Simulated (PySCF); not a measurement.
Gas-phase reaction: 2 ethylsilane + 2 C5H8 (cyclic) ⇌ 2 CH3SiH + 3 C4H8 (cyclic)

Method: PySCF energies plus ideal-gas RRHO corrections (1 bar). † marks an energy on the PBE0/def2-TZVP geometry and frequencies. All species are closed-shell singlets. B3LYP is the form with VWN-RPA correlation. CH3SiH: computed as isolated molecules; such fragments, hydroxides, amides, oligomers or adducts are transient or little studied in the gas.

LDA/def2-TZVP† gives ΔH°(298 K) = 508 kJ.

What do M06-2X/def2-TZVP†, ωB97X-V/def2-TZVP†, B3LYP/def2-TZVP† give?

M06-2X/def2-TZVP†: 477 kJ; ωB97X-V/def2-TZVP†: 497 kJ; B3LYP/def2-TZVP†: 488 kJ. For scale, ΔH°(298 K) is 508 kJ at this level, 479 kJ at ωB97M-V/def2-TZVP†, and runs from 412 to 524 kJ over the 18 levels computed.
